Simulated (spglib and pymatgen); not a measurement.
Space group Pnma (No. 62); a = 5.9435 Å, b = 5.1097 Å, c = 8.4149 Å, α = 90.00°, β = 90.00°, γ = 90.00°

```tsv
atom	site	symmetry	x	y	z
Eu	4c	.m.	0.2561	0.2500	0.0839
C	4c	.m.	0.0864	0.7500	0.2411
O	8d	1	0.0867	0.5309	0.3183
O	4c	.m.	0.0972	0.7500	0.0878
```

Q: Expand the sites to the full conventional cell.

A: 20 atoms, in fractional coordinates:

| atom | x | y | z |
|---|---|---|---|
| Eu | 0.2439 | 0.7500 | 0.5839 |
| Eu | 0.2561 | 0.2500 | 0.0839 |
| Eu | 0.7439 | 0.7500 | 0.9161 |
| Eu | 0.7561 | 0.2500 | 0.4161 |
| C | 0.0864 | 0.7500 | 0.2411 |
| C | 0.4136 | 0.2500 | 0.7411 |
| C | 0.5864 | 0.7500 | 0.2589 |
| C | 0.9136 | 0.2500 | 0.7589 |
| O | 0.0867 | 0.5309 | 0.3183 |
| O | 0.0867 | 0.9691 | 0.3183 |
| O | 0.4133 | 0.0309 | 0.8183 |
| O | 0.4133 | 0.4691 | 0.8183 |
| O | 0.5867 | 0.5309 | 0.1817 |
| O | 0.5867 | 0.9691 | 0.1817 |
| O | 0.9133 | 0.0309 | 0.6817 |
| O | 0.9133 | 0.4691 | 0.6817 |
| O | 0.0972 | 0.7500 | 0.0878 |
| O | 0.4028 | 0.2500 | 0.5878 |
| O | 0.5972 | 0.7500 | 0.4122 |
| O | 0.9028 | 0.2500 | 0.9122 |

The structure is the DFT-relaxed one (GGA, GGA+U or r2SCAN) of Materials Project entry mp-554518. Analysis: spglib and pymatgen, 0.01 Å.
